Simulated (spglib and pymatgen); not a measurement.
AlTlI4: a form to analyse

Given:

```
CELL_PARAMETERS angstrom
      8.22018     0.00000     0.00000
      0.00000     8.03322     0.00000
     -1.53061     0.00000    16.16749
ATOMIC_POSITIONS crystal
  Al 0.75279 0.64301 0.86030
  Al 0.24721 0.35699 0.13970
  Al 0.24721 0.14301 0.63970
  Al 0.75279 0.85699 0.36030
  Tl 0.25510 0.00503 0.36216
  Tl 0.74490 0.99497 0.63784
  Tl 0.74490 0.50503 0.13784
  Tl 0.25510 0.49497 0.86216
  I  0.57640 0.76048 0.96814
  I  0.42360 0.23952 0.03186
  I  0.42360 0.26048 0.53186
  I  0.57640 0.73952 0.46814
  I  0.42176 0.10910 0.77706
  I  0.57824 0.89090 0.22294
  I  0.57824 0.60910 0.72294
  I  0.42176 0.39090 0.27706
  I  0.01559 0.15381 0.16031
  I  0.98441 0.84619 0.83969
  I  0.98441 0.65381 0.33969
  I  0.01559 0.34619 0.66031
  I  0.85974 0.35867 0.90995
  I  0.14026 0.64133 0.09005
  I  0.14026 0.85867 0.59005
  I  0.85974 0.14133 0.40995
```

Question: Find the space group, the conventional cell and the occupied Wyckoff positions.

Answer: Monoclinic, point group 2/m, Pearson symbol mP24; the primitive cell holds 24 atoms. Sites, in one of the equivalent choices of origin:

Space group P2₁/c (No. 14); a = 8.2202 Å, b = 8.0332 Å, c = 16.2398 Å, α = 90.00°, β = 95.41°, γ = 90.00°

```csv
atom,site,symmetry,x,y,z
Al,4e,1,0.2472,0.3570,0.1397
Tl,4e,1,0.2551,0.0050,0.3622
I,4e,1,0.4236,0.2395,0.0319
I,4e,1,0.4218,0.3909,0.2771
I,4e,1,0.0156,0.1538,0.1603
I,4e,1,0.1403,0.6413,0.0900
```

The structure is the DFT-relaxed one (GGA, GGA+U or r2SCAN) of Materials Project entry mp-607829. Analysis: spglib and pymatgen, 0.01 Å.
